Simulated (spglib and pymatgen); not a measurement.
SrNiGe: orthorhombic, a = 5.7454 Å, b = 4.1865 Å, c = 11.4001 Å, α = 90.00°, β = 90.00°, γ = 90.00°.

Problem. Compute d for (2 -1 2) and (121) and their interplanar angle.

Solution. d(2 -1 2) = 2.187 Å, d(121) = 1.938 Å, angle between normals 99.3°; both lie in the zone [-1 0 1].

Problem. Compute d for (-1 0 1) and (-1 3 1) and their interplanar angle.

Solution. d(-1 0 1) = 5.131 Å, d(-1 3 1) = 1.347 Å, angle between normals 74.8°; both lie in the zone [-1 0 -1].

Problem. Compute d for (3 0 -2) and (011) and their interplanar angle.

Solution. d(3 0 -2) = 1.815 Å, d(011) = 3.930 Å, angle between normals 96.3°; both lie in the zone [2 -3 3].

The structure is the DFT-relaxed one (GGA, GGA+U or r2SCAN) of Materials Project entry mp-1102589. Worked out with spglib and pymatgen to 0.01 Å.
